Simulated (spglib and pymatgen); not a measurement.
Simulated powder pattern, Co Kα, λ = 1.79026 Å (kinematic, ideal powder, no thermal factors, no anomalous dispersion; the 14 strongest lines at most, above 1 %, up to 2θ = 90°):

```tsv
2θ (°)	I/Imax (%)
5.89	17
22.47	9.4
25.68	11
29.80	11
32.90	73
35.29	100
44.16	12
49.02	40
51.23	10
57.16	10
61.83	23
63.34	18
74.64	18
84.00	11
```

### Question
Pick the candidate that matches the pattern.
A) CaTi2MnO6, P4₂mc (No. 105), a = b = 7.5989 Å, c = 7.7109 Å, α = β = γ = 90.00°
B) Ba2MnNbO6, Fm-3m (No. 225), a = b = c = 8.2364 Å, α = β = γ = 90.00°
C) BaMn3(PO4)3, Imma (No. 74), a = 10.5239 Å, b = 14.1907 Å, c = 6.8108 Å, α = β = γ = 90.00°
D) Ba7Ca2Mn5O20, R-3m, hexagonal axes (No. 166), a = b = 5.9058 Å, c = 52.2746 Å, α = β = 90.00°, γ = 120.00°

### Answer
D, Ba7Ca2Mn5O20, R-3m, hexagonal axes (No. 166), a = b = 5.9058 Å, c = 52.2746 Å, α = β = 90.00°, γ = 120.00°

Other candidates: CaTi2MnO6, DFT-relaxed, Materials Project mp-1194928; Ba2MnNbO6, DFT-relaxed, Materials Project mp-1228414; BaMn3(PO4)3, DFT-relaxed, Materials Project mp-1204296.

Structure: Materials Project mp-556409, relaxed with DFT. (spglib and pymatgen; tolerance 0.01 Å.)
